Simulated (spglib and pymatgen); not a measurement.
The cell below is in an arbitrary setting: basis, origin, orientation and order of atoms are not standard.

```
HoSnPt
1.0
  -11.17533     6.45208     3.99946
    3.72511     6.45208     0.00000
   -3.72511     6.45208     0.00000
Ho Pt Sn
3 3 3
Direct
  0.47176   0.19601   0.25820
  0.47176   0.60145   0.66364
  0.47176   0.79057   0.06908
  0.97176   0.36268   0.33031
  0.47176   0.19601   0.66364
  0.97176   0.02934   0.99698
  0.97176   0.43675   0.66364
  0.97176   0.95527   0.40438
  0.97176   0.69601   0.92290
```

Task: Reduce this cell to its standard setting and name the space group.

Result: Hexagonal, point group -6m2, Pearson symbol hP9; the primitive cell holds 9 atoms. Sites, in one of the equivalent choices of origin:

Space group P-62m (No. 189); a = 7.4502 Å, b = 7.4502 Å, c = 3.9995 Å, α = 90.00°, β = 90.00°, γ = 120.00°

```json
[
 {"atom": "Ho", "site": "3g", "symmetry": "m2m", "x": "0.4054", "y": "0.4054", "z": "0.5000"},
 {"atom": "Sn", "site": "3f", "symmetry": "m2m", "x": "0.0000", "y": "0.2593", "z": "0.0000"},
 {"atom": "Pt", "site": "2c", "symmetry": "-6..", "x": "0.3333", "y": "0.6667", "z": "0.0000"},
 {"atom": "Pt", "site": "1b", "symmetry": "-62m", "x": "0.0000", "y": "0.0000", "z": "0.5000"}
]
```

Structure: Materials Project mp-30733, relaxed with DFT. Worked out with spglib and pymatgen to 0.01 Å.
